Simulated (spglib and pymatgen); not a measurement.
KCl: a form to analyse

```
KCl
1.0
    3.83920     0.00000     0.00000
    0.00000     3.83920     0.00000
    0.00000     0.00000     3.83920
K Cl
1 1
Direct
  0.00000   0.00000   0.00000
  0.50000   0.50000   0.50000
```

**Question.** Give the reciprocal lattice vectors (with 2π) and the volume of the Brillouin zone.

**Answer.** rows in 1/Å:
```
1.6366  0.0000  0.0000
0.0000  1.6366  0.0000
0.0000  0.0000  1.6366
```

Zone volume 4.383 Å⁻³.

**Question.** Reduce the Γ-centred 12×12×12 Monkhorst–Pack mesh by symmetry and time reversal: how many points are left?

**Answer.** 84 of 1728.

Coordinates from mp-23289 of the Materials Project (computed, not measured). Worked out with spglib and pymatgen to 0.01 Å.
